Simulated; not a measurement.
## Quick settings and what they miss: PbAu3 (P1, 4 atoms in the cell)

Self-consistent single point.

```
CELL_PARAMETERS angstrom
      0.00000     3.48199     3.48199
      3.48199     0.00000     3.48199
      3.48199     3.48199     0.00000
ATOMIC_POSITIONS crystal
  Pb 0.49216 0.50533 0.49822
  Au 0.75764 0.74416 0.75857
  Au 0.24453 0.25430 0.25124
  Au 0.00567 0.99621 0.99197
```

Method: PBEsol, PAW files made with PBE (plane waves).

Base settings: basis.ecutwfc = 420 eV; kpoints.mp_grid.grid = 7 7 7; hamiltonian.xc = pbesol; hamiltonian.pseudopotentials = {kind: paw} (the program's default PAW files); scf.occupations.method = fermi_dirac; scf.occupations.width = 0.136 eV.

Tight run (finer mesh or higher cutoff; not a proven limit): basis.ecutwfc: 420 eV → 590 eV; kpoints.mp_grid.grid: 7 7 7 → 10 10 10; scf.convergence.dr2_threshold: default (1e-07 eV) → 1e-09 eV. It gave Fermi level (on the code's own zero) 15.99 eV; pressure -6.21 GPa; largest force (vector length) 0.173 eV/Å.

Quick runs, as changes from the base:
- A: the base itself
- B: basis.ecutwfc: 420 eV → 335 eV; kpoints.mp_grid.grid: 7 7 7 → 2 2 2
- C: basis.ecutwfc: 420 eV → 250 eV; kpoints.mp_grid.grid: 7 7 7 → 1 1 1; scf.occupations.width: 0.136 eV → 0.5 eV; scf.convergence.dr2_threshold: default (1e-07 eV) → 0.0001 eV
- D: basis.ecutwfc: 420 eV → 295 eV; kpoints.mp_grid.grid: 7 7 7 → 4 4 4
- E: basis.ecutwfc: 420 eV → 295 eV; kpoints.mp_grid.grid: 7 7 7 → 8 8 8; scf.occupations.method: fermi_dirac → gaussian; scf.occupations.width: 0.136 eV → 0.272 eV; kpoints.mp_grid.shift: default → 0.5 0.5 0.5; scf.convergence.dr2_threshold: default (1e-07 eV) → 0.0001 eV
- F: basis.ecutwfc: 420 eV → 210 eV; kpoints.mp_grid.grid: 7 7 7 → 8 8 8; scf.occupations.method: fermi_dirac → methfessel_paxton; scf.occupations.width: 0.136 eV → 0.5 eV

Energies are extrapolated to zero smearing width, which holds to low order in the width alone.

The count of work is k-points × plane waves × bands × iterations; it is no time. 

Pressures in the table are the program's without its Pulay estimate, at a fixed set of plane waves; the tight run's value above holds the estimate.

The starting cell comes from a database of computed structures (which also holds hypothetical and non-ambient phases and stackings), without a prior relaxation at this level. Its atoms were displaced at random from the sites of space group no. 225. In the base run, with a pressure of about -6 GPa the cell is away from its equilibrium volume at this level.

```tsv
run	energy less tight (meV/atom)	pressure less tight (GPa)	largest miss in a force vector (eV/Å)	count of work / tight
A	-0.6	-0.25	0.007	0.16
B	-12.2	-1.74	0.091	0.0058
C	3574.7	-28.98	0.124	0.00036
D	175.6	-8.27	0.018	0.020
E	93.5	-8.18	0.037	0.10
F	5130.5	-211.68	0.062	0.085
```

Among the runs at the tight run's level, the energy misses run from 0.6 to 5130.5 meV/atom.

Keys are those of the program.
